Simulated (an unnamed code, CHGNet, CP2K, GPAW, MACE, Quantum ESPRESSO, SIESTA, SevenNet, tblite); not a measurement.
# Running H16C6Br2N2O (Pca2_1) (108 atoms) with GPAW, part 2 of 2

Wanted: GPAW inputs and outputs for H16C6Br2N2O (Pca2_1) (108 atoms), checked against a plane-wave reference.

Program: GPAW 26.7.0; the method stands at each step. Banners, paths, timers and routine set-up lines are dropped from the logs unmarked, and long logs keep their key lines alone; longer cuts are marked.

So far. Step 2 (PBE, LCAO dzp, h 0.18 Å): Forces lie 25 % from the reference's. Step 3 (PBE, LCAO sz(dzp), h 0.18 Å): Against the first run (25 %), the force difference from the reference is 165 %, with 240 basis functions against 892: the smaller basis costs accuracy.

### Step 4. revPBE, LCAO dzp, h 0.18 Å

Method: Kohn-Sham DFT, revPBE, PAW, atomic orbitals (dzp).

run.py

```python
import numpy as np
from ase.io import read
from gpaw import GPAW, FermiDirac
from ase.parallel import parprint as print

atoms = read("structure.xyz")
atoms.calc = GPAW(
    mode="lcao",
    basis="dzp",
    h=0.18,
    xc="revPBE",
    kpts={"size": (1, 1, 1), "gamma": True},
    occupations=FermiDirac(0.05),
    maxiter=200,
    symmetry={"point_group": False},
    txt="gpaw.txt",
)
energy = atoms.get_potential_energy(force_consistent=True)
forces = atoms.get_forces()
print(f"energy {energy:.6f} eV")
print("forces (eV/A)")
for i, (a, f) in enumerate(zip(atoms, forces)):
    print(f"{i:4d} {a.symbol:2s} {f[0]:10.5f} {f[1]:10.5f} {f[2]:10.5f}")
print(f"Fermi level {atoms.calc.get_fermi_level():.4f} eV")
for k in range(len(atoms.calc.get_ibz_k_points())):
    for s in range(atoms.calc.get_number_of_spins()):
        e = atoms.calc.get_eigenvalues(kpt=k, spin=s)
        n = np.searchsorted(e, atoms.calc.get_fermi_level())
        print(f"k {k} spin {s} levels about the Fermi level:", np.round(e[max(n - 6, 0):n], 4).tolist(), "|", np.round(e[n:n + 6], 4).tolist())
```

structure.xyz

```xyz
108
Lattice="12.38280 0.00000 0.00000 0.00000 8.31850 0.00000 0.00000 0.00000 9.88060" Properties=species:S:1:pos:R:3 pbc="T T T"
[... 108 atom lines left out: the same atoms as in the first run ...]
```

Started as:

```
$ OMP_NUM_THREADS=1 mpirun -np 2 gpaw python run.py > output.txt
```

The log of the run:

```text
energy -526.116243 eV
forces (eV/A)
   0 H     0.25644   -0.09681   -0.12532
   1 H    -0.88397    0.51492   -0.44416
   2 H     1.90837   -0.26400   -0.23312
   3 H    -2.63253   -0.32900   -0.41684
   4 H    -1.11547    0.04156   -1.95157
   5 H     1.77924    0.37300   -2.86234
   6 H     0.09836   -0.69956    0.13951
   7 H     1.61711   -0.67336   -2.87198
   8 H     0.14867   -0.34342    0.05170
   9 H     0.00835    0.76503   -0.25836
  10 H     0.20034    1.49834   -0.52635
  11 H    -0.86949   -2.51845   -0.95125
  12 H     0.38155   -0.37208    0.37320
  13 H    -0.03692    0.20505   -0.30546
  14 H     0.29136    0.25194    0.46106
  15 H    -0.42972   -0.25993    0.74780
  16 H    -0.84850   -0.00327   -0.76662
  17 H     2.37467   -0.73462   -2.29653
  18 H    -1.48864   -0.27499   -1.12234
  19 H     0.55794   -0.35808   -0.87607
  20 H    -0.74649   -3.26954   -0.03574
  21 H     0.60113    1.07180    0.00177
  22 H    -0.59466    1.42167   -0.01598
  23 H     1.60330   -5.26806    0.22780
[...]
100 N    -2.38455   -0.58929   -0.49085
 101 N    -1.11626   -3.84476   -0.20930
 102 N     0.94698   -2.22655   -3.92809
 103 N    -0.10289   -0.06425    4.91352
 104 O    -1.42884   -2.50768   -2.32584
 105 O     4.05950    1.42355   -2.90807
 106 O    -0.35062   -2.84257    0.41436
 107 O     2.35496   -0.03199   -0.26636
Fermi level 2.4833 eV
k 0 spin 0 levels about the Fermi level: [0.6613, 0.6999, 0.7395, 0.7923, 0.8025, 0.8868] | [5.8294, 6.3269, 6.4493, 6.5214, 6.6345, 6.6791]
```

gpaw.txt:

```text
Input parameters:
  mode=LCAO(),
  basis={'default': 'dzp'},
  h=0.18,
  kpts=MonkhorstPack(size=(1, 1, 1), gamma=True),
  maxiter=200,
  occupations=Occupations(name='fermi-dirac', width=0.05, fixmagmom=False),
  symmetry=Symmetry(point_group=False),
  xc=XC(name='revPBE')
Unit cell  # Å
| periodic |         x |        y |        z |   lengths |    angles |
[... lines left out ...]
  Fermi-Dirac:
[... lines left out ...]
convergence criteria:
- Maximum [total energy] change in last 3 cyles: 0.0005 eV / valence electron
[... lines left out ...]
Converged in 9 steps
[... lines left out ...]
  Kinetic:         560.185658
  Coulomb:        -587.756069
  Zero:              4.236877
  External:          0.000000
  Xc:             -502.782709
  Entropy:          -0.000000
  Spinorbit:         0.000000
  ----------------------------
  Free energy:    -526.116243
  Extrapolated:   -526.116243
dipole moment: (1.415535, 1.213718, 62.144108)  # |e|*Ang
Fermi level: 2.483
Eigenvalues  # (at kpt = [0.000, 0.000, 0.000])
| band index |      eig [eV] | occ [0-2] |
|------------|---------------|-----------|
|          0 |       -20.926 |     2.000 |
|        ... |               |           |
|        132 |         0.618 |     2.000 |
|        133 |         0.659 |     2.000 |
[...]
|        147 |         6.776 |     0.000 |
|        ... |               |           |
|        171 |         8.579 |     0.000 |
Gap: 4.943 eV
Transition (v -> c):
  (s=0, k=0, n=139, [0.00, 0.00, 0.00]) -> (s=0, k=0, n=140, [0.00, 0.00, 0.00])
No difference between direct/indirect transitions
```

Numbers from this run, and their distance from the reference:

```yaml
r_m_s_force_component: 1.444 eV/Å
r_m_s_difference_of_force_components: 282 meV/Å
longest_difference_of_force_vectors: 882.9 meV/Å
force_difference_over_r_m_s_force: 21.89 %
slope_of_forces_against_the_reference_s: 1.105
correlation_of_force_components: 0.9852
spacing_of_highest_filled_and_lowest_empty_level: 4.943 eV
gap_difference: 0.1998 eV
```

Against the first run (25 %), the force difference from the reference is 22 %; another functional landing nearer a PBE reference means that errors partly cancel.

### Step 5. Side by side

Differences are against the plane-wave reference, forces as r.m.s. over components; share is that over the reference's r.m.s. force, slope the least-squares factor from reference forces to these. Total energies of different programs have different zeros and aren't compared.

```tsv
run	Δ force, r.m.s. (meV/Å)	share (%)	slope	Δ gap (eV)	cores
reference	-	-	-	-	8
GPAW PBE, LCAO dzp, h 0.18 Å	324	25.1	1.103	0.0464	2
GPAW PBE, LCAO sz(dzp), h 0.18 Å (coarse)	2129	165	1.576	-1.76	1
GPAW revPBE, LCAO dzp, h 0.18 Å	282	21.9	1.105	0.200	2
```

Rows marked coarse were listed beforehand as settings not expected to be converged; some can still land near the reference.

### Step 6. Results

| Quantity | Value |
| --- | --- |
| nearest in forces | GPAW revPBE, LCAO dzp, h 0.18 Å, 22 % |

In words: The PBE run in local orbitals, coarse settings apart, differs by 25 % (GPAW PBE, LCAO dzp, h 0.18 Å); basis, grid and potentials can all enter. Rows with another functional or a dispersion term differ by 22 % (GPAW revPBE, LCAO dzp, h 0.18 Å), which mixes the change of model with differences of basis and potentials. Runs with settings chosen to be coarse differ by 165 % (GPAW PBE, LCAO sz(dzp), h 0.18 Å), their programs' other errors included. GPAW PBE, LCAO dzp, h 0.18 Å stiffens the forces by a factor of 1.10 while following their directions (correlation 0.979). At the same functional, gaps differ from the reference's 4.74 eV by between -1.76 and +0.05 eV. These are spacings on the run's k-points, which needn't hold the band edges. With short bonds to hydrogen, sets of potentials differ among themselves by several per cent in forces even at converged cutoffs, so the reference isn't exact here either. The reference's PBE has no dispersion term, which matters for the binding between molecules or layers. The published positions, changed by the recipe (random displacements or longer bonds to H), lie far from the minimum at this level of theory. The reference's pressure of 3.2 GPa belongs to a cell and atoms that aren't relaxed at this level. The electronic-structure runs sample only Γ, in a cell whose shortest periodic width is 8 Å.

[Also dropped from logs without a mark: logging warnings of Python, and SIESTA's first energy breakdown and zero terms.]

[Logs are printed without paths, hosts, clocks, repeated set-up lines and the standing remarks that a program may print on its own settings, such as how far it seeks lower states.]

[Hosts, paths, dates, database ids (printed as entryN), source tags and the programs' standing remarks are cut or masked in the printed files.]

[This study's Quantum ESPRESSO runs used version 7.5.]
